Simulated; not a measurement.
A self-consistent single point of N2 (R3, 8 atoms in the cell) with the unnamed code.

Method of the run: PBE (plane waves, PAW; the unnamed code).

The change in words: lattice scaled by 0.98; basis.ecutwfc: 420 eV → 565 eV. Reference geometry:
```yaml
crystal:
  lattice:
    - [5.67825, 0.00000, 0.00000]
    - [0.00000, 5.67825, 0.00000]
    - [0.00000, 0.00000, 5.67825]
  atoms:
    - { symbol: N, position: [0.94400, 0.55600, 0.44400] }
    - { symbol: N, position: [0.44400, 0.94400, 0.55600] }
    - { symbol: N, position: [0.94908, 0.94908, 0.94908] }
    - { symbol: N, position: [0.05600, 0.05600, 0.05600] }
    - { symbol: N, position: [0.55600, 0.44400, 0.94400] }
    - { symbol: N, position: [0.55600, 0.05600, 0.44400] }
    - { symbol: N, position: [0.44400, 0.55600, 0.05600] }
    - { symbol: N, position: [0.05600, 0.44400, 0.55600] }
```

Reference input (self-consistent single point, DFT, PBE, plane waves, default PAW files): basis.ecutwfc = 420 eV; kpoints.mp_grid.grid = 5 5 5; hamiltonian.xc = pbe; hamiltonian.pseudopotentials = {kind: paw} (the program's default PAW files); scf.occupations.method = fermi_dirac; scf.occupations.width = 0.02 eV. This run's input differs from it in these lines:

Input for the unnamed code:
```diff
@@ -3,16 +3,16 @@
   lattice:
-    - [5.67825000, 0.00000000, 0.00000000]
-    - [0.00000000, 5.67825000, 0.00000000]
-    - [0.00000000, 0.00000000, 5.67825000]
+    - [5.56468500, 0.00000000, 0.00000000]
+    - [0.00000000, 5.56468500, 0.00000000]
+    - [0.00000000, 0.00000000, 5.56468500]
   atoms:
-    - { symbol: N, position_ang: [5.36026800, 3.15710700, 2.52114300] }
-    - { symbol: N, position_ang: [2.52114300, 5.36026800, 3.15710700] }
-    - { symbol: N, position_ang: [5.38913622, 5.38913622, 5.38913622] }
-    - { symbol: N, position_ang: [0.31798200, 0.31798200, 0.31798200] }
-    - { symbol: N, position_ang: [3.15710700, 2.52114300, 5.36026800] }
-    - { symbol: N, position_ang: [3.15710700, 0.31798200, 2.52114300] }
-    - { symbol: N, position_ang: [2.52114300, 3.15710700, 0.31798200] }
-    - { symbol: N, position_ang: [0.31798200, 2.52114300, 3.15710700] }
+    - { symbol: N, position_ang: [5.25306264, 3.09396486, 2.47072014] }
+    - { symbol: N, position_ang: [2.47072014, 5.25306264, 3.09396486] }
+    - { symbol: N, position_ang: [5.28135350, 5.28135350, 5.28135350] }
+    - { symbol: N, position_ang: [0.31162236, 0.31162236, 0.31162236] }
+    - { symbol: N, position_ang: [3.09396486, 2.47072014, 5.25306264] }
+    - { symbol: N, position_ang: [3.09396486, 0.31162236, 2.47072014] }
+    - { symbol: N, position_ang: [2.47072014, 3.09396486, 0.31162236] }
+    - { symbol: N, position_ang: [0.31162236, 2.47072014, 3.09396486] }
 basis:
-  ecutwfc: 420.0
+  ecutwfc: 565.0
 kpoints:
```

Log, with long lists cut:

```
SCF iter   1: F=—  HF=-3071.595565 eV  |F-HF|=—  |Δ(HF+E_count)|=         —  Δρ=3.76e-3  dr2=1.95e-2  ethr=1.77e-3  ⟨swp⟩=5.7  Hψ=2858  notcnv=0
all-band conjugate gradients solve this SCF's bands
preconditioner: auto → Resta (q_TF=auto, 2.139 Å⁻¹)
SCF iter   2: F=—  HF=-3071.625907 eV  |F-HF|=—  |Δ(HF+E_count)|=   3.03e-2  Δρ=1.74e-3  dr2=3.61e-3  ethr=4.89e-5  ⟨swp⟩=2.0  Hψ=1241  notcnv=0  defer=46
   [... lines left out ...]
SCF iter   4: F=—  HF=-3071.629160 eV  |F-HF|=—  |Δ(HF+E_count)|=   1.73e-5  Δρ=2.11e-4  dr2=7.22e-5  ethr=6.04e-7  ⟨swp⟩=2.0  Hψ=1108  notcnv=0  defer=46
SCF iter   5: F=—  HF=-3071.629066 eV  |F-HF|=—  |Δ(HF+E_count)|=   9.42e-5  Δρ=8.12e-5  dr2=1.10e-5  ethr=1.80e-7  ⟨swp⟩=2.0  Hψ=1032  notcnv=0  defer=46
SCF iter   6: F=—  HF=-3071.629066 eV  |F-HF|=—  |Δ(HF+E_count)|=   3.55e-7  Δρ=1.67e-5  dr2=7.08e-7  ethr=2.75e-8  ⟨swp⟩=2.0  Hψ=1035  notcnv=0  defer=46
SCF iter   7: F=-3071.629067 eV  HF=-3071.629067 eV  |F-HF|=1.08e-9  |Δ(HF+E_count)|=   4.75e-7  Δρ=3.62e-6  dr2=3.73e-8  ethr=2.50e-10  ⟨swp⟩=7.3  Hψ=2749  notcnv=0
SCF 1 converged in 7 iterations: F = -3071.629067 eV  dr2 = 3.73e-8
Free energy (F): -3071.629067 eV
Internal energy: -3071.629067 eV  (E = F + TS)
E sigma→0 (E₀):  -3071.629067 eV
Fermi energy:    -1.605891 eV
--- Forces (eV/Å), atoms counted from 1 ---
  atom   1  N     -1.90347519     1.90775996    -1.90470787
  atom   2  N     -1.90470787    -1.90347519     1.90775996
  atom   3  N     -7.45887377    -7.45887377    -7.45887377
  atom   4  N      7.45392138     7.45392138     7.45392138
  atom   5  N      1.90775996    -1.90470787    -1.90347519
  atom   6  N      1.90745426     1.90287774    -1.90501951
  atom   7  N     -1.90501951     1.90745426     1.90287774
  atom   8  N      1.90287774    -1.90501951     1.90745426
--- Stress (GPa, compression-positive) ---
        8.136695       3.020930       3.020929
        3.020929       8.136695       3.020930
        3.020930       3.020929       8.136695
  P = ⅓ Tr σ = 8.1367 GPa (81.367 kbar)
  The stress holds the Pulay correction. Without it, at fixed plane waves, as pw.x and ABINIT print it: P = 8.0945 GPa
```

The run converged in 7 iterations. Against the reference run the free energy goes up by 40.4 meV/atom, the pressure goes from 3.07 to 8.14 GPa, the largest force goes from 8.459 to 12.92 eV/Å and the gap on the mesh goes from 7.424 to 7.583 eV.

The starting cell has typed, rounded lattice constants, without a prior relaxation at this level. Its lattice was rescaled by up to half a per cent. One atom was moved a little off its site on purpose. For this run, on top of that: lattice scaled by 0.98. Forces in this geometry exceed 1 eV/Å. The unnamed code's pressure includes its estimate of the finite-basis (Pulay) stress.
